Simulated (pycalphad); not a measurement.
Computed with pycalphad from the COST 507 light-alloy database (1999), at 1 atm. The data set is of 1999 and partly superseded. Phase fractions are per mole of atoms. Diffusion is slow at the low end, where real alloys seldom reach equilibrium.

Give the equilibrium state of Al-1.9Cu (at.%) at 460 K.

fcc, fraction 0.944, with 0.03 Cu at.%; ALCU_THETA, fraction 0.056, with 33.3 Cu at.%.

Give the equilibrium state of Al-1.9Cu (at.%) at 900 K.

fcc, fraction 0.734, with 0.56 Cu at.%; liquid, fraction 0.266, with 5.6 Cu at.%.

Database names, with the compositions (at.%) that they take in these runs: ALCU_THETA: Al 67 Cu 32.
